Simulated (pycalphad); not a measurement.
Source of the numbers: pycalphad with the COST 507 light-alloy database (1999); pressure 1 atm. These are 1990s assessments: newer ones move some temperatures and phases. Phase fractions are per mole of atoms.

Question: Give the equilibrium state of Sn-4.79Al (at.%) at 490 K.

Answer: 
```
T = 490.00 K, P = 101325 Pa, N = 1 mol of atoms
G = -26013 J/mol, H = 5682 J/mol, S = 64.68 J/(mol K)  (SER reference)
chemical potentials (J/mol): Sn -26558, Al -15166
phase             fraction      x(Sn)      x(Al)
BCT_A5              0.9604     0.9913     0.0087
FCC_A1              0.0396   2.89e-05     1.0000
```

Question: Give the equilibrium state of Sn-4.79Al (at.%) at 530 K.

Answer: liquid, fraction 0.979, with 2.8 Al at.%; fcc, fraction 0.021, with 99.99 Al at.%.

FCC_A1 is fcc; BCT_A5 is bct (Sn).
